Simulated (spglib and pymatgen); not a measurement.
```
CELL_PARAMETERS angstrom
      0.00000     5.40780     5.40780
      5.40780     0.00000     5.40780
      5.40780     5.40780     0.00000
ATOMIC_POSITIONS crystal
  Cs 0.75000 0.75000 0.75000
  Cs 0.25000 0.25000 0.25000
  Pt 0.00000 0.00000 0.00000
  Br 0.76923 0.23077 0.76923
  Br 0.23077 0.76923 0.23077
  Br 0.76923 0.23077 0.23077
  Br 0.23077 0.76923 0.76923
  Br 0.76923 0.76923 0.23077
  Br 0.23077 0.23077 0.76923
```

**Question.** Compute the reciprocal basis b1, b2, b3 (a_i·b_j = 2π δ_ij).

**Answer.** rows in 1/Å:
```
-0.5809   0.5809   0.5809
 0.5809  -0.5809   0.5809
 0.5809   0.5809  -0.5809
```

Zone volume 0.7842 Å⁻³.

**Question.** Reduce the Γ-centred 8×8×8 Monkhorst–Pack mesh by symmetry and time reversal: how many points are left?

**Answer.** 29 of 512.

**Question.** Give a standard band path and its points in this reciprocal basis.

**Answer.** Several could match; the one computed here: the path of Hinuma et al. (seekpath, lattice type cF2): Γ–X, X–U, K–Γ, Γ–L, L–W, W–X.

```tsv
point	k1	k2	k3
Γ	0.0000	0.0000	0.0000
X	0.5000	0.0000	0.5000
U	0.6250	0.2500	0.6250
K	0.3750	0.3750	0.7500
L	0.5000	0.5000	0.5000
W	0.5000	0.2500	0.7500
```

Structure: Materials Project mp-30062, relaxed with DFT. Analysis: spglib and pymatgen, 0.01 Å.
